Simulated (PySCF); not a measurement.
Gas-phase reaction: NF₃ → N + 3 F

Computed with PySCF and rigid-rotor harmonic-oscillator thermochemistry at 1 bar. Table values come from the NASA 1993 polynomials. After a fit of one offset per element over all species, the range-separated, M06-2X, PBE0/def2-QZVP and CCSD(T)/def2-TZVPP enthalpies, where run, lie to one side of the table for NF₃ (-20 kJ/mol): a fault of the table's entry, another state or a shared error of the levels is possible; this was not checked at source. † marks an energy on the PBE0/def2-TZVP geometry and frequencies. MP2 freezes the core. Open shells (unrestricted): N (multiplicity 4), F (multiplicity 2); the rest are closed-shell singlets. Spin-orbit splitting is ignored; it lowers the true energy and changes the entropy of F. B3LYP is the form with VWN-RPA correlation. MP2 isn't extrapolated to the basis-set limit.

MP2/def2-TZVPP† gives ΔH°(298 K) = 853.9 kJ.

Q: What does B3LYP/def2-TZVP† give, and where does the table lie?

A: B3LYP/def2-TZVP†: 850.1 kJ. Table: 842.5 kJ.
